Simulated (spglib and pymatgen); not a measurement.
# Ba$_{2}$DyCl$_{7}$: a form to analyse

```cif
data_Ba8Cl28Dy4
_chemical_formula_sum 'Ba8 Dy4 Cl28'
_space_group_name_H-M_alt 'P21/c'
_space_group_IT_number 14
_space_group_name_Hall '-P 2ybc'
_cell_length_a 6.85918
_cell_length_b 15.63049
_cell_length_c 10.59002
_cell_angle_alpha 90.000
_cell_angle_beta 90.606
_cell_angle_gamma 90.000
loop_
_atom_site_label
_atom_site_type_symbol
_atom_site_symmetry_multiplicity
_atom_site_Wyckoff_symbol
_atom_site_fract_x
_atom_site_fract_y
_atom_site_fract_z
_atom_site_occupancy
Ba1 Ba 4 e 0.23530 0.27980 0.45110 1
Ba2 Ba 4 e 0.76500 0.43920 0.17650 1
Dy1 Dy 4 e 0.71760 0.12720 0.21830 1
Cl1 Cl 4 e 0.37120 0.07070 0.12360 1
Cl2 Cl 4 e 0.01310 0.60500 0.08560 1
Cl3 Cl 4 e 0.20520 0.45980 0.28750 1
Cl4 Cl 4 e 0.20880 0.86050 0.02850 1
Cl5 Cl 4 e 0.01170 0.75740 0.30180 1
Cl6 Cl 4 e 0.50050 0.27230 0.20520 1
Cl7 Cl 4 e 0.49920 0.10440 0.42900 1
```

Problem. Treat the ions as point charges Ba +2, Dy +3, Cl -1: what are the Madelung potentials and the lattice sum per formula unit?

Solution. Ewald energy -93.42 eV per Ba2DyCl7 (-9013 kJ/mol). Potentials: Ba (4e at 0.235, 0.280, 0.451) -15.02 V, Ba (4e at 0.765, 0.439, 0.176) -15.03 V, Dy (4e) -22.42 V, Cl (4e at 0.371, 0.071, 0.124) 8.28 V, Cl (4e at 0.013, 0.605, 0.086) 8.67 V, Cl (4e at 0.205, 0.460, 0.288) 8.03 V, Cl (4e at 0.209, 0.860, 0.029) 8.15 V, Cl (4e at 0.012, 0.757, 0.302) 8.77 V, Cl (4e at 0.500, 0.272, 0.205) 8.87 V, Cl (4e at 0.499, 0.104, 0.429) 8.71 V (zero of potential: the cell average). This is the point-charge term alone, without repulsion, polarisation or covalency.

Coordinates from mp-1214746 of the Materials Project (computed, not measured). Worked out with spglib and pymatgen to 0.01 Å.
